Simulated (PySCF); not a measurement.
dichlorodifluoromethane cation (CCl2F2), SMILES FC(F)(Cl)Cl (connectivity only; charge and spin as stated), charge +1, multiplicity 2.

Geometry optimised at PBE-D3(BJ)/def2-SVP. The spin state was assumed, not searched.

Computed with PBE-D3(BJ)/def2-SVP in PySCF.

Frequencies are harmonic and unscaled.

```json
[
 {"mode": "1", "ν (cm⁻¹)": "234", "IR (km/mol)": "0.9", "moving atoms (share of kinetic energy)": "Cl 77 %, F 19 %"},
 {"mode": "2", "ν (cm⁻¹)": "263", "IR (km/mol)": "0.0", "moving atoms (share of kinetic energy)": "F 74 %, Cl 26 %"},
 {"mode": "3", "ν (cm⁻¹)": "334", "IR (km/mol)": "0.1", "moving atoms (share of kinetic energy)": "Cl 67 %, F 27 %"},
 {"mode": "4", "ν (cm⁻¹)": "395", "IR (km/mol)": "2.0", "moving atoms (share of kinetic energy)": "F 69 %, C 17 %, Cl 14 %"},
 {"mode": "5", "ν (cm⁻¹)": "424", "IR (km/mol)": "1.2", "moving atoms (share of kinetic energy)": "Cl 58 %, F 41 %"},
 {"mode": "6", "ν (cm⁻¹)": "640", "IR (km/mol)": "38.5", "moving atoms (share of kinetic energy)": "C 83 %, F 16 %"},
 {"mode": "7", "ν (cm⁻¹)": "659", "IR (km/mol)": "46.4", "moving atoms (share of kinetic energy)": "F 68 %, C 25 %"},
 {"mode": "8", "ν (cm⁻¹)": "1179", "IR (km/mol)": "387.9", "moving atoms (share of kinetic energy)": "C 59 %, F 41 %"},
 {"mode": "9", "ν (cm⁻¹)": "1373", "IR (km/mol)": "265.0", "moving atoms (share of kinetic energy)": "C 71 %, F 29 %"}
]
```
